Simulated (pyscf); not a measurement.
Thermochemistry of product channels of •H₂Si–Cl + water (H₂O) on the doublet surface, in kcal/mol, from CCSD(T)/def2-TZVPP + ΔMP2(QZVPP) energies (ideal gas, 1 atm, RRHO with modes under 100 cm⁻¹ raised to 100, one conformer, R ln 2 for rigid chiral ones). Structures and frequencies: ωB97X-D3(BJ)/def2-SVP in PySCF. Correlated levels are frozen-core, on RHF or UHF. ΔMP2 is the change of the MP2 total energy from the triple- to the quadruple-zeta basis.

```tsv
products	ΔE	ΔH(298 K)	ΔG(600 K)	ΔG(1200 K)
HO–SiH₂–Cl + H atom (H•)	-6.6	-9.9	-4.2	[?]
HO–SiH₂• + hydrogen chloride (HCl)	[?]	+1.6	+1.6	+0.9
```

Some entries are withheld; supply them.


- HO–SiH₂–Cl + H atom (H•), ΔG(1200 K): -0.7
- HO–SiH₂• + hydrogen chloride (HCl), ΔE: +3.1

These are energies of the channels, which say nothing of barriers. The CCSD(T) − MP2 part came from the unnamed code, without density fitting, on the same reference.
